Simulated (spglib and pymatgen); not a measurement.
**TaAl3: a form to analyse**

```cif
data_Al6Ta2
_chemical_formula_sum 'Ta2 Al6'
_space_group_name_H-M_alt 'I4/mmm'
_space_group_IT_number 139
_space_group_name_Hall '-I 4 2'
_cell_length_a 3.83420
_cell_length_b 3.83420
_cell_length_c 8.50259
_cell_angle_alpha 90.000
_cell_angle_beta 90.000
_cell_angle_gamma 90.000
loop_
_atom_site_label
_atom_site_type_symbol
_atom_site_symmetry_multiplicity
_atom_site_Wyckoff_symbol
_atom_site_fract_x
_atom_site_fract_y
_atom_site_fract_z
_atom_site_occupancy
Ta1 Ta 2 a 0.00000 0.00000 0.00000 1
Al1 Al 2 b 0.00000 0.00000 0.50000 1
Al2 Al 4 d 0.00000 0.50000 0.25000 1
```

**Question.** Compute the powder pattern for Cu Kα radiation (λ = 1.54184 Å).

**Answer.** Simulated powder pattern, Cu Kα, λ = 1.54184 Å (kinematic, ideal powder, no thermal factors, no anomalous dispersion; the 30 strongest lines at most, above 1 %, up to 2θ = 90°):

| 2θ (°) | d (Å) | I/Imax (%) | hkl |
|---|---|---|---|
| 20.90 | 4.251 | 40 | (002) |
| 25.48 | 3.495 | 100 | (101) |
| 33.04 | 2.711 | 26 | (110) |
| 39.42 | 2.286 | 96 | (112) |
| 39.54 | 2.279 | 33 | (103) |
| 42.53 | 2.126 | 19 | (004) |
| 47.42 | 1.917 | 28 | (200) |
| 52.35 | 1.748 | 15 | (202) |
| 54.60 | 1.681 | 27 | (211) |
| 54.88 | 1.673 | 13 | (114) |
| 59.46 | 1.554 | 10 | (105) |
| 63.40 | 1.467 | 17 | (213) |
| 65.57 | 1.424 | 22 | (204) |
| 65.91 | 1.417 | 1.9 | (006) |
| 69.32 | 1.356 | 9.2 | (220) |
| 73.30 | 1.292 | 5.8 | (222) |
| 75.17 | 1.264 | 5.4 | (301) |
| 75.74 | 1.256 | 14 | (116) |
| 78.96 | 1.212 | 4.8 | (310) |
| 79.36 | 1.207 | 9.4 | (215) |
| 82.78 | 1.166 | 23 | (312) |
| 82.86 | 1.165 | 4.3 | (303) |
| 83.48 | 1.158 | 4.2 | (107) |
| 84.83 | 1.143 | 11 | (224) |
| 85.14 | 1.140 | 4.0 | (206) |

The structure is the DFT-relaxed one (GGA, GGA+U or r2SCAN) of Materials Project entry mp-869. By spglib and pymatgen, symprec 0.01 Å.
